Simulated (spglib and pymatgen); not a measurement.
A powder of EuNi9Ge4 is tetragonal.

Simulated powder pattern, Co Kα, λ = 1.79026 Å (kinematic, ideal powder, no thermal factors, no anomalous dispersion; the 18 strongest lines at most, above 1 %, up to 2θ = 90°):

```csv
2θ (°),I/Imax (%)
31.33,13
36.95,9.1
39.81,29
41.09,24
41.50,34
44.12,51
45.29,100
53.80,62
55.15,43
55.82,48
56.77,14
57.25,11
60.14,16
65.38,18
68.51,12
78.67,8.6
80.47,9.3
89.04,11
```

### Question
Assign Miller indices and find the cell.

### Answer
Centring I, a = b = 7.989 Å, c = 11.880 Å, α = β = γ = 90.00°. Lines: 31.33° (202), 36.95° (220), 39.81° (114), 41.09° (222), 41.50° (310), 44.12° (204), 45.29° (312), 53.80° (215), 55.15° (323), 55.82° (411), 56.77° (330), 57.25° (116), 60.14° (420), 65.38° (404), 68.51° (334), 78.67° (440), 80.47° (514), 89.04° (417). The structure behind the pattern has space group I4/mcm (No. 140); the lines alone need not fix it.

Structure: Materials Project mp-1193573, relaxed with DFT. Worked out with spglib and pymatgen to 0.01 Å.
